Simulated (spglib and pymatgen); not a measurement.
Space group Pnma (No. 62); a = 8.0912 Å, b = 4.9171 Å, c = 10.5086 Å, α = β = γ = 90.00°

```csv
atom,site,symmetry,x,y,z
Tm,4c,.m.,0.2489,0.2500,0.5636
Cu,4c,.m.,0.3170,0.2500,0.2415
Cu,8d,1,0.0689,0.5018,0.3134
Cu,4c,.m.,0.4149,0.2500,0.0169
Cu,4c,.m.,0.0600,0.2500,0.1026
Sn,4c,.m.,0.1369,0.2500,0.8618
```

Primitive lattice vectors (Å):
```
 8.0912   0.0000   0.0000
 0.0000   4.9171   0.0000
 0.0000   0.0000  10.5086
```

**Question.** Compute the reciprocal basis b1, b2, b3 (a_i·b_j = 2π δ_ij).

**Answer.** rows in 1/Å:
```
0.7765  0.0000  0.0000
0.0000  1.2778  0.0000
0.0000  0.0000  0.5979
```

Zone volume 0.5933 Å⁻³.

**Question.** Reduce the Γ-centred 3×5×2 Monkhorst–Pack mesh by symmetry and time reversal: how many points are left?

**Answer.** 12 of 30.

Coordinates from mp-1208066 of the Materials Project (computed, not measured). Worked out with spglib and pymatgen to 0.01 Å.
